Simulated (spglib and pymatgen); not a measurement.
Space group P6₃/mmc (No. 194); a = b = 10.517 Å, c = 10.844 Å, α = β = 90.00°, γ = 120.00°

```tsv
atom	site	symmetry	x	y	z
Eu	6h	mm2	0.1951	0.3902	0.2500
Mg	2a	-3m.	0.0000	0.0000	0.0000
Mg	4f	3m.	0.6667	0.3333	0.0031
Mg	6g	.2/m.	0.5000	0.5000	0.5000
Mg	6h	mm2	0.5685	0.1370	0.2500
Mg	12k	.m.	0.3231	0.1616	0.0900
```

**Question.** How many optical modes are there at Γ, of which symmetry, and which show in IR and Raman spectra?

**Answer.** Point group 6/mmm, 36 atoms in the primitive cell, 108 modes. Γ = 5A1g + 3A2g + 5B1g + B2g + 6E1g + 8E2g + 2A1u + 8A2u + 4B1u + 8B2u + 12E1u + 10E2u. Acoustic: A2u + E1u. IR active: 7A2u + 11E1u. Raman active: 5A1g + 6E1g + 8E2g. Silent: 3A2g + 5B1g + B2g + 2A1u + 4B1u + 8B2u + 10E2u. (Labels as in phonopy's character tables, standard setting.)

Structure: Materials Project mp-1198512, relaxed with DFT. (spglib and pymatgen; tolerance 0.01 Å.)
